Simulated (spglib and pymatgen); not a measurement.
**LuTe₃: one structure**

The cell below is in an arbitrary setting: basis, origin, orientation and order of atoms are not standard.

```
CELL_PARAMETERS angstrom
      9.53821    -6.54348     7.52249
    -12.91778    -1.93124    -4.44788
     11.56504    -3.99834     4.70088
ATOMIC_POSITIONS crystal
  Lu 0.36989 0.19484 0.62196
  Lu 0.52503 0.53970 0.12196
  Te 0.49045 0.07428 0.62196
  Te 0.77385 0.29088 0.12196
  Te 0.77361 0.79112 0.62196
  Te 0.12107 0.44366 0.62196
  Te 0.12131 0.94342 0.12196
  Te 0.40447 0.66026 0.12196
```

Task: Reduce this cell to its standard setting and name the space group.

Result: Orthorhombic, point group mmm, Pearson symbol oS16; the primitive cell holds 8 atoms. Sites, in one of the equivalent choices of origin:

Space group Cmcm (No. 63); a = 4.3019 Å, b = 25.8618 Å, c = 4.3067 Å, α = 90.00°, β = 90.00°, γ = 90.00°

```json
[
 {"atom": "Lu", "site": "4c", "symmetry": "m2m", "x": "0.0000", "y": "0.1724", "z": "0.2500"},
 {"atom": "Te", "site": "4c", "symmetry": "m2m", "x": "0.0000", "y": "0.0764", "z": "0.7500"},
 {"atom": "Te", "site": "4c", "symmetry": "m2m", "x": "0.0000", "y": "0.5761", "z": "0.2500"},
 {"atom": "Te", "site": "4c", "symmetry": "m2m", "x": "0.0000", "y": "0.2930", "z": "0.2500"}
]
```

Structure: Materials Project mp-1080689, relaxed with DFT. Worked out with spglib and pymatgen to 0.01 Å.
